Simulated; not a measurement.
## AlSiPb (built on the sites of a database entry of SrAlSi): following an unstable mode

Which phase does AlSiPb (built on the sites of a database entry of SrAlSi) fall into along its unstable mode, and how much energy does it gain?

Main program and level: unnamed code; DFT PBEsol, scalar-relativistic, plane waves, PAW.

The structure was built from a prototype and need not be the compound's stable phase.

### Step 1. Starting point

Symmetry: P-6m2, No. 187, hexagonal system. Conventional cell: a = 4.250 Å, b = 4.250 Å, c = 4.337 Å, α = 90.00°, β = 90.00°, γ = 120.00°. Nearest to Pb lie 6 Al at 3.27 Å and 6 Si at 3.27 Å. Al has 3 Si at 2.45 Å and 6 Pb at 3.27 Å nearest. Nearest to Si lie 3 Al at 2.45 Å and 6 Pb at 3.27 Å. Farther neighbours are not listed.

### Step 2. Response at finite wavevector

The cell comes from relaxations at this level that are not shown. Stability and thermal properties need the whole zone. Linear response on a 2×2×2 q mesh gives force constants as far as a supercell of that size would.

Contents of input.yaml:

```yaml
crystal:
  lattice:
    - [4.2500517568, -3.3196e-06, 0.0]
    - [-2.1250230036, 3.6806544486, 0.0]
    - [0.0, 0.0, 4.3372265115]
  atoms:
    - { symbol: Pb, position: [0.0, 0.0, 0.0] }
    - { symbol: Al, position: [0.6666666667, 0.3333333333, 0.5] }
    - { symbol: Si, position: [0.3333333333, 0.6666666667, 0.5] }
kpoints:
  mp_grid: { grid: [10, 10, 8] }
hamiltonian:
  xc: pbesol
scf:
  occupations: { method: methfessel_paxton, width: 0.15 }
output:
  eigenvalues: true
phonons:
  method: dfpt
  qmesh: [2, 2, 2]
  temperatures: { t_max: 1000, t_step: 50 }
  qpath:
    path:
      - [[0.0, 0.0, 0.0], [0.5, 0.0, 0.0], [0.33333333, 0.33333333, 0.0], [0.0, 0.0, 0.0], [0.0, 0.0, 0.5], [0.5, 0.0, 0.5], [0.33333333, 0.33333333, 0.5], [0.0, 0.0, 0.5]]
      - [[0.5, 0.0, 0.5], [0.5, 0.0, 0.0]]
      - [[0.33333333, 0.33333333, 0.5], [0.33333333, 0.33333333, 0.0]]
    npoints: 10
```

Run with:

```sh
dft run input.yaml --threads 8 --pin off --max-ram 14336MiB --backend cpu --events-out ev --progress --plain --runs-dir out
```

Numbers of over 12 decimals in the logs are rounded to 6 here.

What it wrote:

```text
Engine: dft, aarch64-unknown-linux-gnu
Pseudopotentials: kind: paw
Pseudopotential: Pb, paw, valence charge 14, recommended cutoff 420 eV (normal), Pb.paw
Pseudopotential: Al, paw, valence charge 3, recommended cutoff 420 eV (normal), Al.paw
Pseudopotential: Si, paw, valence charge 4, recommended cutoff 420 eV (normal), Si.paw
Functional definition: PBEsol
  exchange = pbesol_x
  correlation = pbesol_c
Crystal: 3 atoms, lattice volume = 67.847 Å³
Basis set: ecut = 420 eV, 1317 PW (Γ), exchange–correlation on 60×60×60 points (8 copies of the dense FFT grid, shifted against one another)
Bands: 15, of which v1, the nominal top of the filled ones, is band 11 counted from 1 (10 counted from 0)
Symmetry: 12 space group operations
k-points: 70 of 800 (time reversal used)
Non-local potential: Pb, projectors of the file, l = 0: 2, l = 1: 2, l = 2: 2, l = 3: 2
Non-local potential: Al, projectors of the file, l = 0: 2, l = 1: 2, l = 2: 1
Non-local potential: Si, projectors of the file, l = 0: 2, l = 1: 2, l = 2: 2
PAW form: soft (Blöchl's): semilocal exchange-correlation on the pseudo side does not see the compensation charge
PAW frozen core: Pb, regenerated for the run's functional, and the local potential with it (the file was generated under x = pbe(κ = 0.804, μ = 0.219515), c = pbe(β = 0.066725))
PAW frozen core: Al, regenerated for the run's functional, and the local potential with it (the file was generated under x = pbe(κ = 0.804, μ = 0.219515), c = pbe(β = 0.066725))
PAW frozen core: Si, regenerated for the run's functional, and the local potential with it (the file was generated under x = pbe(κ = 0.804, μ = 0.219515), c = pbe(β = 0.066725))
PAW one-centre angular grid: Pb, 590 points (default); XC on 64 Gauss nodes
PAW one-centre angular grid: Al, 110 points (default); XC on 64 Gauss nodes
PAW one-centre angular grid: Si, 110 points (default); XC on 64 Gauss nodes
Initial density: superposition of atomic densities (neutral atoms: chi_scale 0, normalization atom), corrected by the library's trained network
Initial wavefunctions: pseudopotential atomic-orbital guess
Functional: x = pbesol(κ = 0.804, μ = 0.123457), c = pbesol(β = 0.046)
SCF iter   1: F=—  HF=-12900.213761 eV  |F-HF|=—  |Δ(HF+E_count)|=         —  Δρ=2.81e-3  dr2=1.52e-2  ethr=1.77e-3  ⟨swp⟩=6.3  Hψ=6335  notcnv=0
preconditioner: auto → Kerker (q_TF=auto, 2.244 Å⁻¹)  [metal: Δε(μ)=0.009 eV  Ē_g=13.520 eV  σ=0.150 eV  W_gap=0.05  n_scr=20 (ndim 8)  ℏωp=20.7 eV  f_vac=0.000  D(μ)=1.27/eV (n_scr^D=8)]
SCF iter   2: F=—  HF=-12900.209913 eV  |F-HF|=—  |Δ(HF+E_count)|=   3.85e-3  S|Δr|=    0.00e0  Δρ=1.72e-3  dr2=5.22e-3  ethr=7.23e-5  ⟨swp⟩=1.0  Hψ=1610  notcnv=0
SCF iter   3: F=—  HF=-12900.208473 eV  |F-HF|=—  |Δ(HF+E_count)|=   1.44e-3  S|Δr|=    0.00e0  Δρ=3.71e-4  dr2=1.28e-4  ethr=2.48e-5  ⟨swp⟩=2.0  Hψ=1295  notcnv=0
SCF iter   4: F=—  HF=-12900.208445 eV  |F-HF|=—  |Δ(HF+E_count)|=   2.79e-5  S|Δr|=    0.00e0  Δρ=1.61e-4  dr2=3.05e-5  ethr=6.10e-7  ⟨swp⟩=2.8  Hψ=1861  notcnv=0
SCF iter   5: F=—  HF=-12900.208439 eV  |F-HF|=—  |Δ(HF+E_count)|=   6.39e-6  S|Δr|=    0.00e0  Δρ=4.21e-5  dr2=1.39e-6  ethr=1.45e-7  ⟨swp⟩=2.9  Hψ=1802  notcnv=0
SCF iter   6: F=—  HF=-12900.208437 eV  |F-HF|=—  |Δ(HF+E_count)|=   1.18e-6  S|Δr|=    0.00e0  Δρ=7.68e-6  dr2=5.47e-8  ethr=6.64e-9  ⟨swp⟩=2.0  Hψ=1575  notcnv=0
SCF iter   7: F=—  HF=-12900.208437 eV  |F-HF|=—  |Δ(HF+E_count)|=   5.58e-9  S|Δr|=    0.00e0  Δρ=3.26e-6  dr2=5.17e-9  ethr=2.61e-10  ⟨swp⟩=2.8  Hψ=1794  notcnv=0
SCF iter   8: F=—  HF=-12900.208437 eV  |F-HF|=—  |Δ(HF+E_count)|=   2.08e-9  S|Δr|=    0.00e0  Δρ=2.99e-7  dr2=1.00e-10  ethr=2.46e-11  ⟨swp⟩=2.2  Hψ=1552  notcnv=0
SCF iter   9: F=-12900.208437 eV  HF=-12900.208437 eV  |F-HF|=0.00e0  |Δ(HF+E_count)|=  1.82e-12  S|Δr|=    0.00e0  Δρ=7.91e-8  dr2=4.62e-12  ethr=1.00e-12  ⟨swp⟩=6.7  Hψ=4936  notcnv=0
SCF 1 converged in 9 iterations: F = -12900.208437 eV  dr2 = 4.62e-12
  greatest PAW one-centre occupation: 0.979 electrons in one spin orbital (limit 2), on the Pb atom at site 0 (counted from 0), in its partial waves of l = 2
phonons: the bands overlap, so this run is a metal and interpolates without the dipole-dipole term. If the crystal is really an insulator or semiconductor, its LO-TO splitting is missing
NSCF: frozen V_eff on 70 k-points
WARN: eigensolver did not converge in 9 slots of this pass, the one above among them; of largest residual over every band (k=49): 1 band(s) unlocked (lowest unlocked band 14, counted from 0; max residual 1.93e-3 eV among the unlocked bands, 1.93e-3 eV over every band); of lowest unlocked band (k=2): band 14
NSCF: frozen V_eff on 260 k-points
DFPT response loops at q = (0, 0, 0) (fractional): preconditioner auto → Kerker (q_TF=auto, 2.244 Å⁻¹) (partly filled bands, converged f_vac=0.000); β = 1.00, the filter's whole step (`scf.mixing.beta` (0.50) is not read by the response loops under this deck's `scf.mixing.preconditioner`; to damp them name `kerker` or `kerker_dos`, under which they read `scf.mixing.beta`, and type it under 1.00, their step now; both keys bind the ground state too); Broyden in place of MSR1
NSCF: frozen V_eff on 520 k-points
DFPT response loops at q = (0, 0, -0.5) (fractional): mixed as the last ones told, above
NSCF: frozen V_eff on 520 k-points
DFPT response loops at q = (0, -0.5, 0) (fractional): mixed as the last ones told, above
NSCF: frozen V_eff on 520 k-points
DFPT response loops at q = (0, -0.5, -0.5) (fractional): mixed as the last ones told, above
SCF converged after 9 iterations
Stability not checked: this state was not tested for a lower state beside it, because cold or Methfessel-Paxton smearing, or corrected tetrahedra, fill the levels in a way that the test cannot read (fill_not_monotonic; see scf.lower_state_search)
Free energy (F): -12900.208437 eV
Harris-Foulkes:  -12900.208437 eV  (|F-HF|=0.00e0)
Internal energy: -12900.207707 eV  (E = F + TS)
E sigma→0 (E₀):  -12900.208255 eV
Entropy (-TS):   -0.000731 eV (-0.244 meV/atom)
Fermi energy:    8.761376 eV
--- Per-component energies (eV) ---
  E_band       = -42.076044
  E_kinetic    = 350.254925
  E_local      = -1250.759109  (includes V_loc(G=0)·N_el)
  E_nonlocal   = 388.684327
  E_hartree    = 509.190885
  E_xc         = -312.559010
  E_vxc        = -207.961605  (∫ρ·V_xc dr)
  E_paw        = -11208.799622  (= ΣΔE_a)
  E_vpaw       = -340.676430  (= ΣTr[D̂ρ^β])
  E_aug_tail   = 0.000050  (compensation charges beyond the density's cutoff)
  E_ewald      = -1376.332969
  E_core_change = 0.112816  (= ΣΔE_core)
  E_smearing   = -0.000731  (= −TS)
  E_closure    = -0.000000  (closes the sum)
  Σ components = -12900.208437   (vs F -12900.208437, Δ=0.00e0)
--- Band table (eV; the first three rows and the last of 70) ---
  k-point 0: bands = [... 7 lower, 5.6773, 7.3657, 7.3657, 8.8368, 8.8368, 9.5025, 11.9353, 14.3305]
  k-point 1: bands = [... 7 lower, 6.4387, 7.4019, 7.4019, 8.9714, 8.9714, 9.6234, 12.2219, 13.8530]
  k-point 2: bands = [... 7 lower, 7.4886, 7.4886, 7.6441, 9.3796, 9.3796, 9.9270, 12.7409, 13.2881]
  k-point 69: bands = [... 7 lower, 3.1137, 3.8847, 5.0631, 5.8986, 11.4349, 13.1012, 14.0912, 14.6310]
--- Phonons (Γ-DFPT): 6 representative perturbations + reference (Σ response iterations 19) ---
  ASR residual: 4.012e-5 → 0.000e0 eV/Å²; symmetrization residual: 9.556e-6 eV/Å²
  ASR residual per site (eV/Å²): 4.01e-5 2.78e-5 3.50e-5
  Γ frequencies (cm⁻¹): -27.58 -9.52 -9.52 0.00 0.00 0.00 144.79 409.94 409.94
--- Phonons (arbitrary-q DFPT): 4 irreducible q on the 2×2×2 mesh ---
  q = [0.0000, 0.0000, 0.0000] (star 1, of the zone-centre solve; hermiticity 2.13e-6, symmetrization 3.59e-7): -27.58 -9.52 -9.52 -0.00 -0.00 0.00 144.79 409.94 409.94
  q = [0.0000, 0.0000, -0.5000] (star 1, 6 solved perturbations in 990 linear systems a pass and spin channel, the states on 260 of 800 k-point pairs; hermiticity 5.63e-7, symmetrization 2.95e-7): -87.45 31.18 31.18 68.70 95.90 95.90 147.66 409.51 409.51
  q = [0.0000, -0.5000, 0.0000] (star 3, 9 solved perturbations in 2025 linear systems a pass and spin channel, the states on 260 of 800 k-point pairs; hermiticity 2.06e-6, symmetrization 3.50e-7): 28.85 40.98 51.62 93.35 95.20 115.68 263.28 356.35 403.34
  q = [0.0000, -0.5000, -0.5000] (star 3, 9 solved perturbations in 2025 linear systems a pass and spin channel, the states on 260 of 800 k-point pairs; hermiticity 2.28e-6, symmetrization 2.43e-7): -33.05 20.35 60.23 63.20 84.56 115.59 260.73 338.82 411.70
  sum rule: each row above includes the acoustic sum rule's correction from the zone centre's row sums; it moved no ω² by more than (0.58 cm⁻¹)²
  mesh force constants: q→R imaginary residual 1.80e-17; ASR residual 4.012e-5 → 0.000e0 eV/Å²; symmetrization residual 1.066e-14 eV/Å²
  interpolated dispersion: 93 rows × 9 modes
  density of states and harmonic sums: on the 18×18×14 q-mesh, interpolated from the force constants of a 2×2×2 supercell (no non-analytic term)
  largest difference from the sums on the solved wave vectors: F 1.99e-1 eV, S 2.58e-4 and C_V 5.96e-5 eV/K
  zero-point energy: 0.083948 eV/cell   skipped modes (ω ≤ 0): 185, of them read as no rigid motion or as one in doubt: 182 (5.593e-1 modes/cell left out, lowest -87.45 cm⁻¹)   left out of the sums: 6.22e-2 of the cell's modes: C_V's classical limit lies that fraction below 3 k_B per atom; for a crystal, a wire or a layer, F and S can be off by more, and a phonons.interpolated_qmesh denser along its periods is the remedy for the sampling
```

Wall time 64 s (8 threads of Arm Neoverse V2, shared host); peak memory 0.98 GiB.

This step gave:

```yaml
volume_per_atom: 22.62 Å³
gap_on_the_k_mesh: 0 eV
sum_rule_residual_before_enforcement: 4.01e-5 eV/Å²
lowest_frequency_on_the_path: -87.45 cm⁻¹
point_group: -6m2
highest_frequency_on_the_path_or_at_a_solved_wavevector: 415 cm⁻¹
highest_optical_mode_at_the_zone_centre_no_lo_to_term: 409.9 cm⁻¹
lowest_optical_zone_centre_mode: -27.58 cm⁻¹
lowest_mode_on_the_q_mesh_acoustic_modes_at_gamma_apart: -87.45 cm⁻¹
```

Frequencies (cm⁻¹) solved at each irreducible wavevector; negative means imaginary. Frequencies by wavevector, by row:

| q in reciprocal lattice units | star | mode 1 | mode 2 | mode 3 | mode 4 | mode 5 | mode 6 | mode 7 | mode 8 | mode 9 |
| --- | --- | --- | --- | --- | --- | --- | --- | --- | --- | --- |
| 0 0 0 | 1 | -27.6 | -9.5 | -9.5 | 0 | 0 | 0 | 144.8 | 409.9 | 409.9 |
| 0 0 -0.5 | 1 | -87.5 | 31.2 | 31.2 | 68.7 | 95.9 | 95.9 | 147.7 | 409.5 | 409.5 |
| 0 -0.5 0 | 3 | 28.9 | 41 | 51.6 | 93.3 | 95.2 | 115.7 | 263.3 | 356.4 | 403.3 |
| 0 -0.5 -0.5 | 3 | -33 | 20.4 | 60.2 | 63.2 | 84.6 | 115.6 | 260.7 | 338.8 | 411.7 |

Interpolated from a 2×2×2 q mesh, rough between the solved points. Phonon branches along the path, in cm⁻¹:

| point | branch 1 | branch 2 | branch 3 | branch 4 | branch 5 | branch 6 | branch 7 | branch 8 | branch 9 |
| --- | --- | --- | --- | --- | --- | --- | --- | --- | --- |
| Γ | -28 | -10 | -10 | 0 | 0 | 0 | 145 | 410 | 410 |
| halfway | 12 | 27 | 36 | 54 | 68 | 136 | 174 | 390 | 407 |
| M | 29 | 41 | 52 | 93 | 95 | 116 | 263 | 356 | 403 |
| halfway | 37 | 50 | 52 | 95 | 105 | 112 | 274 | 339 | 410 |
| K | 45 | 48 | 62 | 98 | 106 | 115 | 304 | 306 | 415 |
| halfway | 27 | 36 | 36 | 60 | 79 | 133 | 194 | 381 | 408 |
| Γ | -28 | -10 | -10 | 0 | 0 | 0 | 145 | 410 | 410 |
| halfway | -63 | 22 | 22 | 50 | 68 | 68 | 145 | 410 | 410 |
| A | -88 | 31 | 31 | 69 | 96 | 96 | 148 | 410 | 410 |
| halfway | -58 | 26 | 29 | 64 | 90 | 135 | 175 | 387 | 411 |
| L | -33 | 20 | 60 | 63 | 85 | 116 | 261 | 339 | 412 |
| halfway | -36 | 4 | 52 | 72 | 103 | 113 | 270 | 330 | 411 |
| H | -39 | -14 | 48 | 82 | 108 | 115 | 297 | 303 | 410 |
| halfway | -50 | 21 | 36 | 60 | 96 | 132 | 190 | 379 | 410 |
| A | -88 | 31 | 31 | 69 | 96 | 96 | 148 | 410 | 410 |
| jump to L | -33 | 20 | 60 | 63 | 85 | 116 | 261 | 339 | 412 |
| halfway | 25 | 27 | 47 | 87 | 89 | 113 | 262 | 348 | 408 |
| M | 29 | 41 | 52 | 93 | 95 | 116 | 263 | 356 | 403 |
| jump to H | -39 | -14 | 48 | 82 | 108 | 115 | 297 | 303 | 410 |
| halfway | 24 | 29 | 56 | 93 | 104 | 115 | 301 | 304 | 413 |
| K | 45 | 48 | 62 | 98 | 106 | 115 | 304 | 306 | 415 |

The phonon branches as a text plot (rows in cm⁻¹):

```
    405 |********************************************************
    384 |   **          *            **          *
    363 |     ***     **               *        *        **
    342 |        **  *                  ***   **     ****
    321 |          **                      * *
    300 |          *                        *              ******
    279 |        ** **                     * *
    258 |      **     *                 ***   *      ******
    237 |     *                        *       *
    216 |              *                        *
    195 |    *                        *          *
    174 |   *                        *
    153 |**             * ***********              **
    132 |  ****        ***          ***         ***
    111 |      ********            *   *********   **************
     90 |     **********  *     *********** *   *****************
     70 | * **     **  **      ************* *** ******        **
     49 |  *****************  **       *  *******    ************
     28 |*********    **** * *************       **********  **
      7 |** *            *****            *    **      *    **
    -14 |***              **               ****            *
    -35 |*                  **         **********    **    **
    -56 |                     *      **          *
    -77 |                      ******             ***
         Γ     M    K       Γ     A      L   H      A|L   M|H   K
```

Symmetry leaves 4 wavevectors to solve. The lowest mode among them, the acoustic zeros apart, lies at q = (0, 0, -0.5) and is imaginary, 87.5i cm⁻¹, so the energy falls along it.

### Step 3. The mode frozen in, largest atomic shift 0 Å

The mode followed lies at q = (0, 0, -0.5) with frequency 87.5i cm⁻¹, the softest among the wavevectors solved. At small amplitude the distorted cell has space group no. 187 by a symmetry search on the positions. The undistorted cell that holds it gives the zero of energy on the same k mesh.

System of this step: AlSiPb (built on the sites of a database entry of SrAlSi). It takes space group P-6m2 (No. 187, hexagonal). Conventional cell: a = 4.250 Å, b = 4.250 Å, c = 4.337 Å, α = 90.00°, β = 90.00°, γ = 120.00°. Nearest to Pb lie 6 Si at 3.27 Å and 6 Al at 3.27 Å. Al has 3 Si at 2.45 Å and 6 Pb at 3.27 Å nearest. Nearest to Si lie 3 Al at 2.45 Å and 6 Pb at 3.27 Å. Farther neighbours are not listed.

Contents of input.yaml:

```yaml
crystal:
  lattice:
    - [-2.1250287532, -3.680651129, 0.0]
    - [-4.2500517568, 3.3196e-06, 0.0]
    - [0.0, 0.0, -8.6744530231]
  atoms:
    - { symbol: Pb, position: [1.0, 0.0, 0.5] }
    - { symbol: Pb, position: [1.0, 0.0, 0.0] }
    - { symbol: Al, position: [0.6666666667, 0.6666666667, 0.25] }
    - { symbol: Al, position: [0.6666666667, 0.6666666667, 0.75] }
    - { symbol: Si, position: [0.3333333333, 0.3333333333, 0.25] }
    - { symbol: Si, position: [0.3333333333, 0.3333333333, 0.75] }
kpoints:
  mp_grid: { grid: [9, 9, 4] }
hamiltonian:
  xc: pbesol
scf:
  occupations: { method: methfessel_paxton, width: 0.15 }
output:
  forces: true
  stress: true
  eigenvalues: true
```

What it wrote:

```text
[...]
Crystal: 6 atoms, lattice volume = 135.694 Å³
Basis set: ecut = 420 eV, 2663 PW (Γ), exchange–correlation on 60×60×120 points (8 copies of the dense FFT grid, shifted against one another)
Bands: 27, of which v1, the nominal top of the filled ones, is band 21 counted from 1 (20 counted from 0)
Symmetry: 24 space group operations
[...]
k-point 0: bands = [... 17 lower, 7.6051, 7.6051, 8.8353, 8.8353, 9.5022, 9.5838, 9.6604, 10.8948, ... 2 higher]
  k-point 1: bands = [... 17 lower, 7.5692, 7.5692, 8.7180, 8.9699, 8.9699, 9.6233, 10.0609, 10.0609, ... 2 higher]
  k-point 2: bands = [... 17 lower, 7.4828, 7.6410, 7.6410, 9.3782, 9.3782, 9.3782, 9.3782, 9.9270, ... 2 higher]
  k-point 35: bands = [... 17 lower, 5.1600, 6.4388, 6.4388, 7.2566, 7.2566, 10.9811, 10.9811, 12.5302, ... 2 higher]
[key lines of the parts left out:]
SCF converged after 7 iterations
Free energy (F): -25800.430299 eV
Fermi energy:    8.779443 eV
P = ⅓ Tr σ = -0.0450 GPa (-0.450 kbar)
```

The job ended after 1.6 s (8 threads; peak memory 0.5 GiB; 11 s of CPU time).

Numbers from this step:

```yaml
pressure: -0.04502 GPa
energy_from_the_undistorted_cell: 0 meV/atom
```

The run ends at a pressure of -0.05 GPa.

### Step 4. The mode frozen in, largest atomic shift 0.22 Å

The atoms are moved along the unstable eigenvector, the largest shift by 0.22 Å, with the cell fixed.

input.yaml, the sections that differ from step 3:

```yaml
crystal:
  lattice:
    - [-2.1250287532, -3.680651129, 0.0]
    - [-4.2500517568, 3.3196e-06, 0.0]
    - [0.0, 0.0, -8.6744530231]
  atoms:
    - { symbol: Pb, position: [1.0, 0.0, 0.5] }
    - { symbol: Pb, position: [1.0, 0.0, 0.0] }
    - { symbol: Al, position: [0.6666666667, 0.6666666667, 0.2753618297] }
    - { symbol: Al, position: [0.6666666667, 0.6666666667, 0.7246381703] }
    - { symbol: Si, position: [0.3333333333, 0.3333333333, 0.2293783996] }
    - { symbol: Si, position: [0.3333333333, 0.3333333333, 0.7706216004] }
# kpoints, hamiltonian, scf, output: as in step 3
```

What it wrote:

```text
[...]
Crystal: 6 atoms, lattice volume = 135.694 Å³
Basis set: ecut = 420 eV, 2663 PW (Γ), exchange–correlation on 60×60×120 points (8 copies of the dense FFT grid, shifted against one another)
Bands: 27, of which v1, the nominal top of the filled ones, is band 21 counted from 1 (20 counted from 0)
Symmetry: 12 space group operations
[...]
k-point 0: bands = [... 17 lower, 7.7601, 7.7601, 8.8280, 8.8280, 9.1546, 9.6574, 10.0311, 10.8077, ... 2 higher]
  k-point 1: bands = [... 17 lower, 7.7211, 7.7211, 8.6720, 8.9596, 8.9596, 9.6221, 10.0550, 10.0550, ... 2 higher]
  k-point 2: bands = [... 17 lower, 7.6561, 7.6561, 7.8830, 9.2828, 9.2828, 9.4629, 9.4629, 9.7767, ... 2 higher]
  k-point 35: bands = [... 17 lower, 5.2709, 6.2546, 6.4730, 6.8992, 7.4935, 10.9207, 11.1824, 12.0607, ... 2 higher]
[key lines of the parts left out:]
SCF converged after 7 iterations
Free energy (F): -25800.465359 eV
Fermi energy:    8.733272 eV
P = ⅓ Tr σ = -0.4300 GPa (-4.300 kbar)
```

Elapsed: 1.6 s, on 8 threads; peak memory 0.5 GiB; 11 s of CPU time.

This step gave:

| Property | Result |
| --- | --- |
| pressure | -0.4300 GPa |
| energy from the undistorted cell | -5.826 meV/atom |

The energy, extrapolated to zero smearing, is -5.83 meV/atom against the undistorted cell.

The run ends at a pressure of -0.43 GPa, with forces up to 0.048 eV/Å.

### Step 5. Energy along the mode, all amplitudes (two of the runs are shown above)

An imaginary frequency means negative curvature, so the energy should fall and then rise again as anharmonic terms take over.

Numbers from this step:

* depth at the lowest point sampled: 5.826 meV/atom
* largest atomic shift at that point: 0.22 Å

The energy from the parent by largest atomic shift:

| largest atomic shift (Å) | energy from the parent (meV/atom) |
| --- | --- |
| 0.000 | 0 |
| 0.040 | -0.293 |
| 0.080 | -1.14 |
| 0.140 | -3.12 |
| 0.220 | -5.83 |
| 0.320 | -5.09 |
| 0.450 | 12.3 |

Displacement at unit largest shift by atom:

| atom | x (Å) | y (Å) | z (Å) | size |
| --- | --- | --- | --- | --- |
| Pb1 | 0.00 | 0.00 | 0.00 | 0.00 |
| Pb2 | 0.00 | 0.00 | 0.00 | 0.00 |
| Al3 | 0.00 | 0.00 | -1.00 | 1.00 |
| Al4 | 0.00 | 0.00 | 1.00 | 1.00 |
| Si5 | 0.00 | 0.00 | 0.81 | 0.81 |
| Si6 | 0.00 | 0.00 | -0.81 | 0.81 |

The lowest of the steps tried is at 0.22 Å, 5.83 meV/atom below the parent; the bottom of the well need not coincide with a step.

[end of part 1 of 2]

[Logs are printed without paths, hosts, clocks, repeated set-up lines and the standing remarks that a program may print on its own settings, such as how far it seeks lower states.]

[Hosts, paths, dates, database ids (printed as entryN), source tags and the programs' standing remarks are cut or masked in the printed files.]
